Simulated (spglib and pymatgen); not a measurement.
Space group I-43d (No. 220); a = b = c = 9.7518 Å, α = β = γ = 90.00°

```
atom  site  symmetry       x       y       z
----  ----  --------  ------  ------  ------
Nd     12b      -4..  0.1250  0.5000  0.2500
Cu     12a      -4..  0.0000  0.2500  0.3750
Sb     16c       .3.  0.1715  0.1715  0.1715
```

Question: Do the factor-group analysis of the Γ-point phonons.

Answer: Point group -43m, 20 atoms in the primitive cell, 60 modes. Γ = A1 + 3A2 + 4E + 7T1 + 9T2. Acoustic: T2. IR active: 8T2. Raman active: A1 + 4E + 8T2. Silent: 3A2 + 7T1. (Labels as in phonopy's character tables, standard setting.)

Coordinates from mp-3435 of the Materials Project (computed, not measured). (spglib and pymatgen; tolerance 0.01 Å.)
